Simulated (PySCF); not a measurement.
Input file for PySCF: R-B3LYP/6-31G* on CH2BNO2 (SMILES O=C=NBO), a point of a torsion scan.

```python
from pyscf import gto, scf, dft, mp
from pyscf.data.elements import chemcore

mol = gto.M(
    atom='''
    O     2.78985302    0.24312075   -0.77329935
    C     1.74324978   -0.04170180   -0.37377259
    N     0.70967494   -0.43183275    0.06589396
    B    -0.67538217   -0.39049011    0.39462421
    O    -1.40723537    0.68181744    0.10682623
    H    -1.14144726   -1.39504547    0.79229503
    H    -1.61964610    1.48155190    0.56363271
    ''',
    basis='6-31g*',
    cart=True,
    charge=0, spin=0, verbose=3, max_memory=1800)
mf = dft.RKS(mol, xc='b3lyp')
mf.conv_tol = 1e-8
mf.max_cycle = 100
mf.kernel()
if not mf.converged:
    mf = mf.newton().run(mf.mo_coeff, mf.mo_occ)
```

Problem. Give the final energy of this run.

Solution. -269.4232 hartree.
